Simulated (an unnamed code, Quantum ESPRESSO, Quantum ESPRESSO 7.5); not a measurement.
**1T-CdClBr, 1 layer: biaxial strain by an ASE script**

How do the band edges of 1T-CdClBr, 1 layer move against the vacuum when the sheet is stretched?

Method: plane-wave DFT, PBE, GBRV ultrasoft pseudopotentials (geometry by the unnamed code with PAW datasets; geometry under PBE), in Quantum ESPRESSO 7.5.

## 1. The starting structure

The cell holds 3 atoms: 1 Br, 1 Cd and 1 Cl. Its edges and angles: a = 3.990 Å, b = 3.990 Å, c = 17.074 Å, α = 90.0°, β = 90.0°, γ = 120.0°. It derives from CdClBr. Vacuum lies along c.

This sheet is a model structure: its symmetry is held, and its stability is not tested here.

## 2. Geometry from the unnamed code

A relaxation in the unnamed code fixes the structure of this slab for the runs on it.

input.yaml reads:

```yaml
crystal:
  lattice:
    - [3.99, 0.0, 0.0]
    - [-1.995, 3.4554413611, 0.0]
    - [0.0, 0.0, 17.0738524748]
  atoms:
    - { symbol: Br, position: [0.6666666667, 0.3333333333, 0.439268174] }
    - { symbol: Cd, position: [0.0, 0.0, 0.5083460395] }
    - { symbol: Cl, position: [0.3333333333, 0.6666666667, 0.560731826] }
kpoints:
  mp_grid: { grid: [12, 12, 1] }
hamiltonian:
  xc: pbe
scf:
  occupations: { method: fermi_dirac, width: 0.05 }
  convergence: { dr2_threshold: 1.0e-08 }
efield:
  axis: 3
  dipole_correction: true
  ramp_position: 0.97
  ramp_width: 0.04
relax:
  f_tol: 0.01
  cell: { fix: [c, alpha, beta] }
output:
  write_potential: true
  write_density: true
  volumetric_format: npy
```

Launch:

```console
$ dft run input.yaml --threads 2 --pin off --max-ram 4096MiB --backend cpu --events-out ev --progress --plain --runs-dir out
```

Numbers of over 12 decimals in the logs are rounded to 6 here.

Log:

```text
Warning: relax.cell: scf.convergence.dr2_threshold = 1e-8 eV is looser than the 3e-10 eV advised for a relaxation that steers and ends on the stress (1e-10 eV for each atom of the cell: 3). What an SCF threshold leaves in a stress goes as its square root, and in the free energy as the threshold itself, and one threshold admits the most on a small cell: [figures from the program's tests cut] Set scf.convergence.dr2_threshold to 3e-10 eV or tighter. The threshold is an SCF's pass mark: one that does not reach it within its budget of iterations ends unconverged, or closes short of it on a stop that the run arms, and scf.convergence.dr2_threshold's page says what that costs each kind of run
Engine: dft, aarch64-unknown-linux-gnu
Pseudopotentials: kind: paw
Pseudopotential: Br, paw, valence charge 7, recommended cutoff 420 eV (normal), Br.paw
Pseudopotential: Cd, paw, valence charge 20, recommended cutoff 420 eV (normal), Cd.paw
Pseudopotential: Cl, paw, valence charge 7, recommended cutoff 420 eV (normal), Cl.paw
Functional definition: PBE
  parameter kappa = 0.804
  parameter beta = 0.066725
  exchange = pbe_x(kappa = kappa, mu = beta*pi^2/3)
  correlation = pbe_c(beta = beta)
Crystal: 3 atoms, lattice volume = 235.401 Å³
Basis set: ecut = 420 eV, 4653 PW (Γ), exchange–correlation on 54×54×240 points (8 copies of the dense FFT grid, shifted against one another)
Bands: 21, of which v1, the nominal top of the filled ones, is band 17 counted from 1 (16 counted from 0)
Symmetry: 6 space group operations
Space group: P3m1 (ITA 156), of the structure as read, at distance tolerance 6.2e-5 Å
k-points: 19 of 144 (time reversal used)
Non-local potential: Br, projectors of the file, l = 0: 2, l = 1: 2, l = 2: 2
Non-local potential: Cd, projectors of the file, l = 0: 3, l = 1: 2, l = 2: 2, l = 3: 1
Non-local potential: Cl, projectors of the file, l = 0: 2, l = 1: 2, l = 2: 2
PAW form: soft (Blöchl's): semilocal exchange-correlation on the pseudo side does not see the compensation charge
PAW one-centre angular grid: Br, 110 points (default); XC on 64 Gauss nodes
PAW one-centre angular grid: Cd, 590 points (default); XC on 64 Gauss nodes
PAW one-centre angular grid: Cl, 110 points (default); XC on 64 Gauss nodes
Initial density: superposition of atomic densities (neutral atoms: chi_scale 0, normalization atom), corrected by the library's trained network
Initial wavefunctions: pseudopotential atomic-orbital guess
Functional: x = pbe(κ = 0.804, μ = 0.219515), c = pbe(β = 0.066725)
SCF iter   1: F=—  HF=-12118.738144 eV  |F-HF|=—  |Δ(HF+E_count)|=         —  Δρ=7.98e-4  dr2=3.45e-3  ethr=1.77e-3  p=0.059 e·Å  D=4.55e-2 V/Å  ΔV_dip=-0.78 eV  dr2_dipole=1.45e-3  V_vac-E_F(+/−)=4.58/5.36 eV  ⟨swp⟩=9.6  Hψ=2506  notcnv=0
efield: sawtooth ramp at fractional position 0.9700 (set: `efield.ramp_position`, or a place that a band, a saddle search or an elastic batch's reference lends), width 0.0400; the density the first Hamiltonian is built on has a dipole p = 0.059 e·Å; the dipole correction subtracts the counter field D = 4.55e-2 V/Å, which shifts the + side's vacuum level by -0.78 eV against the − side's; the planar-averaged density in the ramp window peaks in size at 2.5e-5 e/Å³
preconditioner: auto → Resta (q_TF=auto, 1.976 Å⁻¹)  ε∞=2.0  [insulator: Δε(μ)=3.559 eV  Ē_g=12.602 eV  σ=0.050 eV  W_gap=1.00  n_scr=40 (ndim 8)  ℏωp=12.3 eV  f_vac=0.689  D(μ)=0.00/eV (n_scr^D=0)  ε∞_Penn≈2.0  vacuum switching on, ρ_ref=1.2e-2 e/Å³]
SCF iter   2: F=—  HF=-12118.739878 eV  |F-HF|=—  |Δ(HF+E_count)|=   1.73e-3  Δρ=4.64e-4  dr2=7.55e-4  ethr=1.02e-5  p=0.040 e·Å  D=3.07e-2 V/Å  ΔV_dip=-0.52 eV  dr2_dipole=4.39e-6  V_vac-E_F(+/−)=4.71/5.24 eV  ⟨swp⟩=3.2  Hψ=1093  notcnv=0
SCF iter   3: F=—  HF=-12118.739906 eV  |F-HF|=—  |Δ(HF+E_count)|=   2.85e-5  Δρ=2.08e-4  dr2=1.12e-4  ethr=2.22e-6  p=0.038 e·Å  D=2.92e-2 V/Å  ΔV_dip=-0.50 eV  dr2_dipole=2.79e-5  V_vac-E_F(+/−)=4.72/5.22 eV  ⟨swp⟩=2.1  Hψ=594  notcnv=0
SCF iter   4: F=—  HF=-12118.740110 eV  |F-HF|=—  |Δ(HF+E_count)|=   2.04e-4  Δρ=5.75e-5  dr2=1.10e-5  ethr=3.30e-7  p=0.032 e·Å  D=2.47e-2 V/Å  ΔV_dip=-0.42 eV  dr2_dipole=1.71e-8  V_vac-E_F(+/−)=4.76/5.18 eV  ⟨swp⟩=2.5  Hψ=731  notcnv=0
SCF iter   5: F=—  HF=-12118.740104 eV  |F-HF|=—  |Δ(HF+E_count)|=   5.63e-6  Δρ=2.05e-5  dr2=9.56e-7  ethr=3.24e-8  p=0.032 e·Å  D=2.46e-2 V/Å  ΔV_dip=-0.42 eV  dr2_dipole=1.76e-7  V_vac-E_F(+/−)=4.76/5.18 eV  ⟨swp⟩=2.0  Hψ=562  notcnv=0
SCF iter   6: F=—  HF=-12118.740155 eV  |F-HF|=—  |Δ(HF+E_count)|=   5.07e-5  Δρ=7.62e-6  dr2=1.80e-7  ethr=2.81e-9  p=0.032 e·Å  D=2.43e-2 V/Å  ΔV_dip=-0.41 eV  dr2_dipole=4.33e-9  V_vac-E_F(+/−)=4.77/5.18 eV  ⟨swp⟩=2.1  Hψ=657  notcnv=0
SCF iter   7: F=—  HF=-12118.740155 eV  |F-HF|=—  |Δ(HF+E_count)|=   8.61e-9  Δρ=2.64e-6  dr2=1.31e-8  ethr=5.28e-10  p=0.032 e·Å  D=2.43e-2 V/Å  ΔV_dip=-0.41 eV  dr2_dipole=1.44e-10  V_vac-E_F(+/−)=4.77/5.18 eV  ⟨swp⟩=2.0  Hψ=618  notcnv=0
SCF iter   8: F=-12118.740155 eV  HF=-12118.740155 eV  |F-HF|=6.55e-11  |Δ(HF+E_count)|=   9.24e-9  Δρ=4.41e-7  dr2=4.68e-10  ethr=2.94e-11  p=0.032 e·Å  D=2.43e-2 V/Å  ΔV_dip=-0.41 eV  dr2_dipole=1.03e-11  V_vac-E_F(+/−)=4.77/5.18 eV  ⟨swp⟩=9.2  Hψ=2800  notcnv=0
SCF 1 converged in 8 iterations: F = -12118.740155 eV  dr2 = 4.68e-10
  greatest PAW one-centre occupation: 1.000 electrons in one spin orbital (limit 2), on the Cd atom at site 1 (counted from 0), in its partial waves of l = 0
relax step   1: F+E_penalty+E_count = -12118.74015525 eV  Δ(F+E_penalty+E_count) = +0.000e0 eV  max|allowed force component| = 3.192e0 eV/Å  Δτ_max = 0.0000 Å  P = +5.468 GPa  Ω = 235.401 Å³  fix = [c, alpha, beta]  reactions: c +4.504 GPa  (8 SCF iters, accepted)
Crystal: 3 atoms, lattice volume = 240.870 Å³
Basis set: ecut = 420 eV, 4713 PW (Γ), exchange–correlation on 54×54×240 points (8 copies of the dense FFT grid, shifted against one another)
Initial density: handed on by an earlier stage of this run
Initial wavefunctions: those handed on with the density
iter 1 solved again at ethr=9.43e-5 eV; its pass at ethr=3.10e-3 eV (dr2=3.21e-2 eV) is discarded
SCF iter   1: F=—  HF=-12119.745448 eV  |F-HF|=—  |Δ(HF+E_count)|=         —  Δρ=3.66e-3  dr2=3.23e-2  ethr=9.43e-5  p=0.032 e·Å  D=2.43e-2 V/Å  ΔV_dip=-0.41 eV  dr2_dipole=9.50e-6  V_vac-E_F(+/−)=5.06/5.47 eV  ⟨swp⟩=2.0  Hψ=2849  notcnv=0
[...]
SCF 3 converged in 8 iterations: F = -12120.063660 eV  dr2 = 2.12e-9
relax step   3: F+E_penalty+E_count = -12120.06365979 eV  Δ(F+E_penalty+E_count) = -3.264e-1 eV  max|allowed force component| = 5.134e-1 eV/Å  Δτ_max = 0.1919 Å  P = +0.517 GPa  Ω = 238.653 Å³  energy of the carried Pulay correction = -2.121e-4 eV  fix = [c, alpha, beta]  reactions: c +0.738 GPa  (8 SCF iters, accepted)
[...]
relax step   4: F+E_penalty+E_count = -12120.08513552 eV  Δ(F+E_penalty+E_count) = -2.148e-2 eV  max|allowed force component| = 2.681e-1 eV/Å  Δτ_max = 0.1537 Å  P = -0.418 GPa  Ω = 235.243 Å³  energy of the carried Pulay correction = +1.041e-5 eV  fix = [c, alpha, beta]  reactions: c -0.553 GPa  (8 SCF iters, accepted)
[...]
relax step   5: F+E_penalty+E_count = -12120.09871468 eV  Δ(F+E_penalty+E_count) = -1.358e-2 eV  max|allowed force component| = 3.863e-2 eV/Å  Δτ_max = 0.0548 Å  P = -0.060 GPa  Ω = 236.035 Å³  energy of the carried Pulay correction = -4.176e-5 eV  fix = [c, alpha, beta]  reactions: c -0.038 GPa  (7 SCF iters, accepted)
[...]
relax step   6: F+E_penalty+E_count = -12120.09898876 eV  Δ(F+E_penalty+E_count) = -2.741e-4 eV  max|allowed force component| = 1.792e-2 eV/Å  Δτ_max = 0.0021 Å  P = -0.020 GPa  Ω = 235.583 Å³  energy of the carried Pulay correction = -1.200e-5 eV  fix = [c, alpha, beta]  reactions: c -0.004 GPa  (5 SCF iters, accepted)
[...]
relax step   7: F+E_penalty+E_count = -12120.09908967 eV  Δ(F+E_penalty+E_count) = -1.009e-4 eV  max|allowed force component| = 2.127e-3 eV/Å  Δτ_max = 0.0024 Å  P = -0.000 GPa  Ω = 235.093 Å³  energy of the carried Pulay correction = +2.036e-5 eV  fix = [c, alpha, beta]  reactions: c +0.004 GPa  (5 SCF iters, accepted)
Initial wavefunctions: pseudopotential atomic-orbital guess (no wavefunctions were taken with the density)
iter 1 solved again at ethr=5.83e-6 eV; its pass at ethr=3.10e-3 eV (dr2=1.98e-3 eV) is discarded
SCF iter   1: F=—  HF=-12120.099021 eV  |F-HF|=—  |Δ(HF+E_count)|=         —  Δρ=5.62e-6  dr2=3.13e-8  ethr=5.83e-6  p=-0.014 e·Å  D=-1.08e-2 V/Å  ΔV_dip=0.18 eV  dr2_dipole=2.86e-10  V_vac-E_F(+/−)=5.80/5.62 eV  ⟨swp⟩=3.3  Hψ=3385  notcnv=0
efield: sawtooth ramp at fractional position 0.9700 (set: `efield.ramp_position`, or a place that a band, a saddle search or an elastic batch's reference lends), width 0.0400; the density the first Hamiltonian is built on has a dipole p = -0.014 e·Å; the dipole correction subtracts the counter field D = -1.08e-2 V/Å, which shifts the + side's vacuum level by +0.18 eV against the − side's; the planar-averaged density in the ramp window peaks in size at 3.5e-7 e/Å³
eigensolver tolerance schedule: the retry pair's looser diagonalisation over-reported the residual by 63330.75 of it (diagonalisation noise at an unbounded share of the residual, at the tolerance the schedule requests for it); recorded, not acted on — ethr = c·dr2/N_el stays at c = 1.0e-1
preconditioner: auto → Resta (q_TF=auto, 1.977 Å⁻¹)  ε∞=2.1  [insulator: Δε(μ)=3.306 eV  Ē_g=12.012 eV  σ=0.050 eV  W_gap=1.00  n_scr=40 (ndim 8)  ℏωp=12.3 eV  f_vac=0.644  D(μ)=0.00/eV (n_scr^D=0)  ε∞_Penn≈2.1  vacuum switching on, ρ_ref=1.0e-2 e/Å³]
SCF iter   2: F=—  HF=-12120.099076 eV  |F-HF|=—  |Δ(HF+E_count)|=   5.55e-5  Δρ=2.89e-6  dr2=1.56e-8  ethr=9.20e-11  p=-0.014 e·Å  D=-1.08e-2 V/Å  ΔV_dip=0.18 eV  dr2_dipole=5.33e-10  V_vac-E_F(+/−)=5.80/5.62 eV  ⟨swp⟩=4.6  Hψ=1279  notcnv=0
SCF iter   3: F=-12120.099076 eV  HF=-12120.099076 eV  |F-HF|=5.46e-10  |Δ(HF+E_count)|=   2.31e-9  Δρ=1.86e-6  dr2=4.34e-9  ethr=2.94e-11  p=-0.014 e·Å  D=-1.08e-2 V/Å  ΔV_dip=0.18 eV  dr2_dipole=1.54e-12  V_vac-E_F(+/−)=5.80/5.62 eV  ⟨swp⟩=11.9  Hψ=2927  notcnv=0
SCF 8 converged in 3 iterations: F = -12120.099076 eV  dr2 = 4.34e-9
relax step   8: F+E_penalty+E_count = -12120.09907639 eV  Δ(F+E_penalty+E_count) = +1.329e-5 eV  max|allowed force component| = 2.118e-3 eV/Å  Δτ_max = 0.0000 Å  P = -0.001 GPa  Ω = 235.093 Å³  fix = [c, alpha, beta]  reactions: c +0.003 GPa  stress off target by 3.58e-3 GPa on what of the cell is left free  SCF on the basis re-selected at this cell (its energy is not comparable with the rows above)  (3 SCF iters)
basis re-selected at this cell: Δ(F+E_penalty+E_count) = +1.329e-5 eV, ΔP = -0.001 GPa vs the last step (what re-selecting the basis moved, of the pressure what is left beyond the Pulay correction that the steps carried, after the strain that the cell walked since its last selection, with what the two solves' SCF thresholds leave and, on support functions, any second-order correction that the steps lacked; it is no m [...]
WARN: The output density's exchange-correlation potential varies sharply where the density is thin. Do not read a vacuum level from v_tot or v_xc, or from such a field of the output density. On a cell that repeats whose density bears no net charge and no dipole along the vacuum's axis use v_es (v_loc + v_h of the components); under efield.dipole_correction with no amplitude use v_es + v_field, which holds any externa [...]
SCF converged after 3 iterations
Free energy (F): -12120.099076 eV
Harris-Foulkes:  -12120.099076 eV  (|F-HF|=5.46e-10)
Internal energy: -12120.099076 eV  (E = F + TS)
E sigma→0 (E₀):  -12120.099076 eV
Fermi energy:    -1.745948 eV
Dipole field:    D = -0.010810 V/Å  (p = -0.014044 e·Å, saw-weighted, corrected)
Work function:   Φ+ = 5.8046 eV   Φ− = 5.6201 eV
Levels:          The Fermi level and band energies are counted from a zero that moves with the ramp; work functions are not
--- Per-component energies (eV) ---
  E_band       = -824.780337
  E_kinetic    = 797.619375
  E_local      = -17325.475866  (includes V_loc(G=0)·N_el)
  E_nonlocal   = 134.034808
  E_hartree    = 8282.722347
  E_xc         = -546.697851
  E_vxc        = -444.999342  (∫ρ·V_xc dr)
  E_paw        = -6991.024961  (= ΣΔE_a)
  E_vpaw       = -551.491924  (= ΣTr[D̂ρ^β])
  E_aug_tail   = 0.000103  (compensation charges beyond the density's cutoff)
  E_efield     = 0.000076  (sawtooth field / dipole correction)
  E_vefield    = 0.089455  (∫n·V_field dr)
  E_ewald      = 3528.722893
  E_smearing   = -0.000000  (= −TS)
  E_closure    = 0.000000  (closes the sum)
  Σ components = -12120.099076   (vs F -12120.099076, Δ=0.00e0)
--- Forces (eV/Å), atoms counted from 1 ---
  atom   1  Br     0.00000000    -0.00000000    -0.00211415
  atom   2  Cd    -0.00000000    -0.00000000     0.00162130
  atom   3  Cl     0.00000000     0.00000000     0.00050500
  max |Σ_I F_I| component: 1.21e-5 eV/Å
--- Stress (GPa, compression-positive) ---
       -0.003583       0.000000       0.000000
        0.000000      -0.003583       0.000000
        0.000000       0.000000       0.002684
  P = ⅓ Tr σ = -0.0015 GPa (-0.015 kbar)
--- Band table (eV; the first three rows and the last of 19) ---
  k-point 0: bands = [... 13 lower, -4.3535, -4.2544, -3.4529, -3.4529, -0.1472, 2.1155, 3.6011, 3.8108]
  k-point 1: bands = [... 13 lower, -4.3973, -4.2252, -3.6409, -3.4744, 0.0433, 2.3587, 3.6304, 3.8782]
  k-point 2: bands = [... 13 lower, -4.5205, -4.1751, -4.0391, -3.5256, 0.4507, 2.8599, 3.6497, 4.0846]
  k-point 18: bands = [... 13 lower, -5.5555, -5.2604, -4.0630, -3.8327, 1.1056, 4.3339, 4.4228, 5.4837]
--- Relaxed structure (7 steps of the walk, 7 accepted, 1 SCFs on fresh bases) ---
  F+E_penalty+E_count = -12120.09907639 eV   max|allowed force component| = 2.118e-3 eV/Å   (the final SCF, on the basis selected at the relaxed cell)
  cell:  # Å, volume = 235.0926 Å³
    - [3.987387, 0, 0]
    - [-1.993694, 3.453179, 0]
    - [0, 0, 17.0738524748]
  atoms:
    - { symbol: Br, position: [0.666667, 0.333333, 0.413076] }
    - { symbol: Cd, position: [2.8088237145730417e-19, 0, 0.506572] }
    - { symbol: Cl, position: [0.333333, 0.666667, 0.588698] }
```

It took 23 s on 2 threads of Arm Neoverse V2, shared host; peak memory 0.47 GiB.

The steps of the relaxation:

```csv
step,energy less that of the first step (eV),largest force component (eV/Å),pressure (GPa),volume (Å³)
1,0.0000,3.1916,5.47,235.40
2,-0.9971,1.6202,2.17,240.87
3,-1.3235,0.5134,0.52,238.65
4,-1.3450,0.2681,-0.42,235.24
5,-1.3586,0.0386,-0.06,236.03
6,-1.3588,0.0179,-0.02,235.58
7,-1.3589,0.0021,0.00,235.09
8*,-1.3589,0.0021,0.00,235.09
```

Relaxation steps marked * repeat the geometry before them on a plane-wave basis chosen anew for their cell, so energy and pressure can jump there.

```csv
cell as run,before,after,change
a (Å),3.990,3.987,-0.1 %
b (Å),3.990,3.987,-0.1 %
```

The atoms that moved most (Å, along periodic axes as changes of fractional coordinates times the final cell, across vacuum about the mean position):

```csv
atom,dx,dy,dz,length
Cl3,0.000,0.000,0.477,0.477
Br1,0.000,0.000,-0.447,0.447
Cd2,0.000,0.000,-0.030,0.030
```

The relaxed structure:

```cif
data_structure
_symmetry_space_group_name_H-M 'P 1'
_symmetry_Int_Tables_number 1
_cell_length_a 3.9874
_cell_length_b 3.9874
_cell_length_c 17.0739
_cell_angle_alpha 90.000
_cell_angle_beta 90.000
_cell_angle_gamma 120.000
_cell_volume 235.09
loop_
_atom_site_label
_atom_site_type_symbol
_atom_site_fract_x
_atom_site_fract_y
_atom_site_fract_z
_atom_site_occupancy
Br1 Br 0.66667 0.33333 0.41308 1
Cd2 Cd 0.00000 0.00000 0.50657 1
Cl3 Cl 0.33333 0.66667 0.58870 1
```

This step gave:

```
free energy                                                      : -12120.0991 eV
Fermi energy                                                     : -1.746 eV
gap by band count                                                : 3.306 eV
symmetry operations                                              : 6
dipole along the normal                                          : -0.01404 e·Å
vacuum level at the upper face over a Fermi level inside the gap : 5.805 eV
vacuum level at the lower face over a Fermi level inside the gap : 5.620 eV
```

(Continued in part 2 of 2.)

[Logs are printed without paths, hosts, clocks, repeated set-up lines and the standing remarks that a program may print on its own settings, such as how far it seeks lower states.]

[Hosts, paths, dates, database ids (printed as entryN), source tags and the programs' standing remarks are cut or masked in the printed files.]

[Maps of the electrostatic potential energy from the unnamed code leave out the sawtooth potential of an applied field or a dipole correction, so their vacuum need not be flat; planar profiles and work functions include it.]
